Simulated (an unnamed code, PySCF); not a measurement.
The pair A = AsH3 (SMILES [AsH3]) (first 4 atoms), B = CH3Br (SMILES CBr); geometry from B3LYP-D3(BJ)/def2-TZVP.
(charge 0, multiplicity 1):
```xyz
9

As    -0.2496     0.6289    -0.0738
H     -0.3204    -0.8696    -0.3305
H      1.2625     0.5981     0.0964
H     -0.1438     0.9482    -1.5629
C     -1.3220     0.6732     3.7391
Br     0.0359    -0.7100     3.4577
H     -2.2151     0.1833     4.1106
H     -1.4985     1.1483     2.7803
H     -0.9272     1.3756     4.4646
```

Correlated levels freeze the cores. Filled d and f shells under p-block atoms count as core. Rows in 6-31G* carry no dispersion term and start afresh at each structure (6-31G* with six Cartesian d functions); the Pople sets are all-electron and without relativity.

The values were computed with the unnamed code with Gaussian orbitals; PySCF for 6-31G* rows. Each number belongs to the level named beside it.

Total energies (hartree), monomers frozen at their geometry in the pair:

```
structure                  HF/6-31G*  HF/aug-cc-pVDZ  MP2/aug-cc-pVDZ
---------------------  -------------  --------------  ---------------
AB                     -4847.3470547   -4847.9055973    -4848.3209072
A in the pair's basis  -2235.6298988   -2235.9005987    -2236.0321548
B in the pair's basis  -2611.7178747   -2612.0057771    -2612.2859647
A                      -2235.6298463   -2235.9003271    -2236.0313955
B                      -2611.7177810   -2612.0055334    -2612.2851624
```

**Question.** Work out the interaction energy without and with the counterpoise correction, and the superposition error, for each level.

**Answer.** 
E(AB) − E(A) − E(B), times 627.509 kcal/mol, with the monomers in their own basis and then in the pair's basis:
- HF/6-31G*: 0.36 uncorrected, 0.45 corrected; the monomers gain 0.09 kcal/mol from borrowed functions
- HF/aug-cc-pVDZ: 0.17 uncorrected, 0.49 corrected; the monomers gain 0.32 kcal/mol from borrowed functions
- MP2/aug-cc-pVDZ: -2.73 uncorrected, -1.75 corrected; the monomers gain 0.98 kcal/mol from borrowed functions
